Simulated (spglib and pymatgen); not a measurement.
Space group Pbam (No. 55); a = 5.874 Å, b = 11.372 Å, c = 3.397 Å, α = β = γ = 90.00°

| atom | site | symmetry | x | y | z |
|---|---|---|---|---|---|
| Ho | 4h | ..m | 0.3729 | 0.1503 | 0.5000 |
| Fe | 4h | ..m | 0.3711 | 0.4161 | 0.5000 |
| B | 4g | ..m | 0.1126 | 0.0467 | 0.0000 |
| B | 4g | ..m | 0.1383 | 0.4672 | 0.0000 |
| B | 4g | ..m | 0.0228 | 0.1908 | 0.0000 |
| B | 4g | ..m | 0.2186 | 0.3164 | 0.0000 |

Q: Which reflections appear in the electron diffraction pattern down [211]?

A: one of each Friedel pair, out to 0.98 1/Å (kinematic intensities, thin crystal, no double diffraction; above 0.5 % of the strongest):

| hkl | g (1/Å) | d (Å) | I (%) |
|---|---|---|---|
| 1 -2 0 | 0.245 | 4.085 | 14 |
| 1 -1 -1 | 0.351 | 2.847 | 5.2 |
| 1 -3 1 | 0.430 | 2.324 | 86 |
| 2 -3 -1 | 0.522 | 1.917 | 100 |
| 2 -5 1 | 0.629 | 1.589 | 17 |
| 1 -4 2 | 0.707 | 1.415 | 20 |
| 3 -6 0 | 0.734 | 1.362 | 2.3 |
| 3 -7 1 | 0.852 | 1.173 | 41 |
| 3 -4 -2 | 0.855 | 1.169 | 23 |
| 1 1 -3 | 0.904 | 1.107 | 0.8 |
| 2 -1 -3 | 0.951 | 1.052 | 41 |
| 4 -8 0 | 0.979 | 1.021 | 0.6 |

The structure is the DFT-relaxed one (GGA, GGA+U or r2SCAN) of Materials Project entry mp-1212115. Analysis: spglib and pymatgen, 0.01 Å.
